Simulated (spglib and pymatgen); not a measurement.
# Eu(Ag2Sb)2 structure problem

```
CELL_PARAMETERS angstrom
      2.36036     1.36275     8.28226
     -2.36036     1.36275     8.28226
      0.00000    -2.72551     8.28226
ATOMIC_POSITIONS crystal
  Eu 0.00000 0.00000 0.00000
  Ag 0.85576 0.85576 0.85576
  Ag 0.14424 0.14424 0.14424
  Ag 0.56490 0.56490 0.56490
  Ag 0.43510 0.43510 0.43510
  Sb 0.74193 0.74193 0.74193
  Sb 0.25807 0.25807 0.25807
```

Task: Give the reciprocal lattice vectors (with 2π) and the volume of the Brillouin zone.

Result: rows in 1/Å:
```
 1.3310   0.7684   0.2529
-1.3310   0.7684   0.2529
 0.0000  -1.5369   0.2529
```

Zone volume 1.552 Å⁻³.

Task: How many irreducible k-points remain of a Γ-centred 6×6×6 mesh, with time reversal?

Result: 32 of 216.

Task: Which high-symmetry points and path would a band plot use?

Result: One answer among several that fit: the path of Hinuma et al. (seekpath, lattice type hR1): Γ–T, T–H_2, H_0–L, L–Γ, Γ–S_0, S_2–F, F–Γ.

| point | k1 | k2 | k3 |
|---|---|---|---|
| Γ | 0.0000 | 0.0000 | 0.0000 |
| T | 0.5000 | 0.5000 | 0.5000 |
| H_2 | 0.8153 | 0.1847 | 0.5000 |
| H_0 | 0.5000 | -0.1847 | 0.1847 |
| L | 0.5000 | 0.0000 | 0.0000 |
| S_0 | 0.3424 | -0.3424 | 0.0000 |
| S_2 | 0.6576 | 0.0000 | 0.3424 |
| F | 0.5000 | 0.0000 | 0.5000 |

Structure: Materials Project mp-1078223, relaxed with DFT. Analysis: spglib and pymatgen, 0.01 Å.
